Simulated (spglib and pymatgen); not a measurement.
```yaml
crystal:
  lattice:
    - [0.00000, 3.79525, 3.79525]
    - [3.79525, 0.00000, 3.79525]
    - [3.79525, 3.79525, 0.00000]
  atoms:
    - { symbol: Na, position: [0.25000, 0.25000, 0.25000] }
    - { symbol: Na, position: [0.75000, 0.75000, 0.75000] }
    - { symbol: Na, position: [0.50000, 0.50000, 0.50000] }
    - { symbol: Bi, position: [0.00000, 0.00000, 0.00000] }
```

**Question.** Convert this structure to an XYZ file.

**Answer.** 
```xyz
4
Lattice="0.0000 3.7953 3.7953 3.7953 0.0000 3.7953 3.7953 3.7953 0.0000" Properties=species:S:1:pos:R:3 pbc="T T T"
Na     1.8976     1.8976     1.8976
Na     5.6929     5.6929     5.6929
Na     3.7953     3.7953     3.7953
Bi     0.0000     0.0000     0.0000
```

Coordinates from mp-977189 of the Materials Project (computed, not measured). By spglib and pymatgen, symprec 0.01 Å.
